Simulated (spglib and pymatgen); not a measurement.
Film: Nd2FeCo3Si4, P-4m2 (No. 115), a = b = 3.9635 Å, c = 9.9769 Å, α = β = γ = 90.00°.

Substrate: GaN, P6₃mc (No. 186), a = b = 3.1889 Å, c = 5.1924 Å, α = β = 90.00°, γ = 120.00°; face (110).

Problem. How well do low-index faces of Nd2FeCo3Si4 match GaN (110)? Give a small common cell within about 3 % in length and 1 % in angle.

Solution. Several could match; the one computed here: lattice matching after Zur and McGill, cells up to 250 Å², about 3 % in length and 1 % in angle, strain as put on the film; geometry alone, chemistry at the interface ignored.

```
film face  film meshes  substrate meshes  area (Å²)  side 1 (Å)  side 2 (Å)  angle (°)  strain 1 (%)  strain 2 (%)
---------  -----------  ----------------  ---------  ----------  ----------  ---------  ------------  ------------
(001)             none                 –          –           –           –          –             –             –
(100)             none                 –          –           –           –          –             –             –
(110)             none                 –          –           –           –          –             –             –
(101)                4                 6      172.1       11.05       15.58       90.0          +2.9          -1.7
```

GaN: Structure: Materials Project mp-804, relaxed with DFT.

Coordinates from mp-1220524 of the Materials Project (computed, not measured). Worked out with spglib and pymatgen to 0.01 Å.
